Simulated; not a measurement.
Space group P6₄22 (No. 181); a = b = 3.066 Å, c = 7.031 Å, α = β = 90.00°, γ = 120.00°

| atom | site | symmetry | x | y | z |
|---|---|---|---|---|---|
| Si | 3c | 222 | 0.5000 | 0.0000 | 0.0000 |
| C | 3d | 222 | 0.5000 | 0.0000 | 0.5000 |

Question: Expand the sites to the full conventional cell.

Answer: 6 atoms, in fractional coordinates:

```csv
atom,x,y,z
Si,0.0000,0.5000,0.3333
Si,0.5000,0.0000,0.0000
Si,0.5000,0.5000,0.6667
C,0.0000,0.5000,0.8333
C,0.5000,0.0000,0.5000
C,0.5000,0.5000,0.1667
```

Cell and atoms are relaxed ones (PBEsol, not spin-polarised, no dispersion term). These elements were put into this structure type; it need not be a real phase. (spglib and pymatgen; tolerance 0.01 Å.)
